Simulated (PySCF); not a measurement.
Gas-phase reaction: 2 SiO(OH)2 + SiF2(OH)2 → SiOF2 + Si2O(OH)6

Computed with PySCF and rigid-rotor harmonic-oscillator thermochemistry at 1 bar. † marks an energy on the PBE0/def2-TZVP geometry and frequencies. All species are closed-shell singlets. B3LYP is the form with VWN-RPA correlation. SiO(OH)2, SiF2(OH)2, SiOF2, Si2O(OH)6: computed as isolated molecules; such fragments, hydroxides, amides, oligomers or adducts are transient or little studied in the gas.

B3LYP/def2-TZVP† gives ΔH°(298 K) = -238 kJ.

Q: What do PBE/def2-TZVP†, ωB97M-V/def2-TZVP†, r2SCAN/def2-TZVP† give?

A: PBE/def2-TZVP†: -231 kJ; ωB97M-V/def2-TZVP†: -273 kJ; r2SCAN/def2-TZVP†: -263 kJ. For scale, ΔH°(298 K) is -238 kJ at this level, -273 kJ at ωB97M-V/def2-TZVP†, and runs from -289 to -146 kJ over the 18 levels computed.
